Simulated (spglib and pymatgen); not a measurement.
Simulated powder pattern, Cu Kα1, λ = 1.54056 Å (kinematic, ideal powder, no thermal factors, no anomalous dispersion; the 14 strongest lines at most, above 1 %, up to 2θ = 90°):

```
2θ (°)  I/Imax (%)
------  ----------
24.18           97
24.21          100
24.36          100
33.86           15
33.95           14
34.00           14
49.53           19
49.59           20
49.93           19
54.97           11
55.14           11
55.19           11
55.20           11
55.41           11
```

Question: To which candidate does the pattern belong?
(A) VO2F, Cc (No. 9), a = 8.8574 Å, b = 4.9727 Å, c = 5.1725 Å, α = γ = 90.00°, β = 122.95°
(B) VOF3, Pc (No. 7), a = 5.4901 Å, b = 5.3131 Å, c = 5.5942 Å, α = γ = 90.00°, β = 119.77°
(C) V4(OF3)3, P1 (No. 1), a = 5.0734 Å, b = 5.2769 Å, c = 17.0279 Å, α = 89.10°, β = 81.80°, γ = 61.36°
(D) VOF2, C2/c (No. 15), a = 8.8718 Å, b = 5.4286 Å, c = 5.4373 Å, α = γ = 90.00°, β = 125.80°

Answer: C, V4(OF3)3, P1 (No. 1), a = 5.0734 Å, b = 5.2769 Å, c = 17.0279 Å, α = 89.10°, β = 81.80°, γ = 61.36°

Other candidates: VO2F, DFT-relaxed, Materials Project mp-753203; VOF2, DFT-relaxed, Materials Project mp-759163; VOF3, DFT-relaxed, Materials Project mp-754919.

Coordinates from mp-759536 of the Materials Project (computed, not measured). By spglib and pymatgen, symprec 0.01 Å.
